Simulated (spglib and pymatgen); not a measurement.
```cif
data_NiTi
_chemical_formula_sum 'Ti1 Ni1'
_space_group_name_H-M_alt 'Pm-3m'
_space_group_IT_number 221
_space_group_name_Hall '-P 4 2 3'
_cell_length_a 2.98807
_cell_length_b 2.98807
_cell_length_c 2.98807
_cell_angle_alpha 90.000
_cell_angle_beta 90.000
_cell_angle_gamma 90.000
loop_
_atom_site_label
_atom_site_type_symbol
_atom_site_symmetry_multiplicity
_atom_site_Wyckoff_symbol
_atom_site_fract_x
_atom_site_fract_y
_atom_site_fract_z
_atom_site_occupancy
Ti1 Ti 1 b 0.50000 0.50000 0.50000 1
Ni1 Ni 1 a 0.00000 0.00000 0.00000 1
```

Task: Do the factor-group analysis of the Γ-point phonons.

Result: Point group m-3m, 2 atoms in the primitive cell, 6 modes. Γ = 2T1u. Acoustic: T1u. IR active: T1u. Raman active: none. Silent: none. (Labels as in phonopy's character tables, standard setting.)

Structure: Materials Project mp-571, relaxed with DFT. (spglib and pymatgen; tolerance 0.01 Å.)
